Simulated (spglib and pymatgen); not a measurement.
Input:

```
CELL_PARAMETERS angstrom
      0.00000     5.48563     5.48563
      5.48563     0.00000     5.48563
      5.48563     5.48563     0.00000
ATOMIC_POSITIONS crystal
  Mn 0.80863 0.19137 0.80863
  Mn 0.19137 0.80863 0.19137
  Mn 0.80863 0.19137 0.19137
  Mn 0.19137 0.80863 0.80863
  Mn 0.80863 0.80863 0.19137
  Mn 0.19137 0.19137 0.80863
  Ni 0.50734 0.16422 0.16422
  Ni 0.49266 0.83578 0.83578
  Ni 0.83578 0.83578 0.49266
  Ni 0.16422 0.16422 0.50734
  Ni 0.16422 0.50734 0.16422
  Ni 0.83578 0.49266 0.83578
  Ni 0.83578 0.83578 0.83578
  Ni 0.16422 0.16422 0.16422
  Ni 0.14975 0.61675 0.61675
  Ni 0.85025 0.38325 0.38325
  Ni 0.38325 0.38325 0.85025
  Ni 0.61675 0.61675 0.14975
  Ni 0.61675 0.14975 0.61675
  Ni 0.38325 0.85025 0.38325
  Ni 0.38325 0.38325 0.38325
  Ni 0.61675 0.61675 0.61675
  P  0.50000 0.50000 0.50000
  P  0.00000 0.50000 0.00000
  P  0.50000 0.00000 0.00000
  P  0.50000 0.00000 0.50000
  P  0.00000 0.50000 0.50000
  P  0.00000 0.00000 0.50000
  P  0.50000 0.50000 0.00000
```

Question: Determine the space group and list the independent atoms.

Answer: Cubic, point group m-3m, Pearson symbol cF116; the primitive cell holds 29 atoms. Sites, in one of the equivalent choices of origin:

Space group Fm-3m (No. 225); a = 10.971 Å, b = 10.971 Å, c = 10.971 Å, α = 90.00°, β = 90.00°, γ = 90.00°

```json
[
 {"atom": "Mn", "site": "24e", "symmetry": "4m.m", "x": "0.0000", "y": "0.0000", "z": "0.1914"},
 {"atom": "Ni", "site": "32f", "symmetry": ".3m", "x": "0.1642", "y": "0.1642", "z": "0.1642"},
 {"atom": "Ni", "site": "32f", "symmetry": ".3m", "x": "0.3833", "y": "0.3833", "z": "0.3833"},
 {"atom": "P", "site": "4b", "symmetry": "m-3m", "x": "0.5000", "y": "0.5000", "z": "0.5000"},
 {"atom": "P", "site": "24d", "symmetry": "m.mm", "x": "0.0000", "y": "0.2500", "z": "0.2500"}
]
```

Structure: Materials Project mp-22372, relaxed with DFT. Worked out with spglib and pymatgen to 0.01 Å.
